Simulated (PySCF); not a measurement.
Gas-phase reaction: 2 GeHF3 + F2 → 2 GeF3 + 2 HF

Method: PySCF energies plus ideal-gas RRHO corrections (1 bar). † marks an energy on the PBE0/def2-TZVP geometry and frequencies. MP2 and CCSD(T) freeze the core. Open shells (unrestricted): GeF3 (multiplicity 2); the rest are closed-shell singlets. B3LYP is the form with VWN-RPA correlation. Ge: all electrons, no relativistic terms. GeHF3, GeF3: computed as isolated molecules; such fragments, hydroxides, amides, oligomers or adducts are transient or little studied in the gas. MP2 isn't extrapolated to the basis-set limit. CCSD(T) isn't extrapolated to the basis-set limit.

| level | ΔH°(298 K), kJ |
|---|---|
| B3LYP/def2-TZVP† | ? |
| CCSD(T)/def2-TZVPP† | -228 |
| M06-2X/def2-TZVP† | -257 |
| MP2/def2-TZVPP† | ? |
| PBE0/def2-QZVP† | -263 |
| ωB97X-V/def2-TZVP† | ? |

Problem. Fill in the missing entries.

Solution. 
- B3LYP/def2-TZVP†, ΔH°(298 K), kJ: -249
- MP2/def2-TZVPP†, ΔH°(298 K), kJ: -263
- ωB97X-V/def2-TZVP†, ΔH°(298 K), kJ: -212
